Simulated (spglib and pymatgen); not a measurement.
## TbHoFe4 structure problem

The cell below is in an arbitrary setting: basis, origin, orientation and order of atoms are not standard.

```cif
data_Fe8Ho2Tb2
_chemical_formula_sum 'Fe8 Ho2 Tb2'
_space_group_name_H-M_alt 'P 1'
_space_group_IT_number 1
_cell_length_a 5.16638
_cell_length_b 8.94843
_cell_length_c 5.16638
_cell_angle_alpha 90.000
_cell_angle_beta 90.000
_cell_angle_gamma 54.736
loop_
_space_group_symop_operation_xyz
  'x, y, z'
loop_
_atom_site_label
_atom_site_type_symbol
_atom_site_fract_x
_atom_site_fract_y
_atom_site_fract_z
_atom_site_occupancy
Fe1 Fe 0.07374 0.39486 0.79432 1
Fe2 Fe 0.07374 0.64478 0.54440 1
Fe3 Fe 0.07374 0.89486 0.29432 1
Fe4 Fe 0.07374 0.14478 0.04440 1
Fe5 Fe 0.07374 0.39486 0.29448 1
Fe6 Fe 0.57390 0.64478 0.54440 1
Fe7 Fe 0.07374 0.89486 0.79448 1
Fe8 Fe 0.57390 0.14478 0.04440 1
Ho1 Ho 0.69878 0.76982 0.04440 1
Ho2 Ho 0.69878 0.26982 0.54440 1
Tb1 Tb 0.44878 0.01982 0.54440 1
Tb2 Tb 0.44878 0.51982 0.04440 1
```

Task: Determine the space group and list the independent atoms.

Result: Cubic, point group -43m, Pearson symbol cF24; the primitive cell holds 6 atoms. Sites, in one of the equivalent choices of origin:

Space group F-43m (No. 216); a = b = c = 7.306 Å, α = β = γ = 90.00°

```json
[
 {"atom": "Tb", "site": "4b", "symmetry": "-43m", "x": "0.5000", "y": "0.5000", "z": "0.5000"},
 {"atom": "Ho", "site": "4c", "symmetry": "-43m", "x": "0.2500", "y": "0.2500", "z": "0.2500"},
 {"atom": "Fe", "site": "16e", "symmetry": ".3m", "x": "0.8750", "y": "0.8750", "z": "0.8750"}
]
```

Coordinates from mp-1217473 of the Materials Project (computed, not measured). (spglib and pymatgen; tolerance 0.01 Å.)
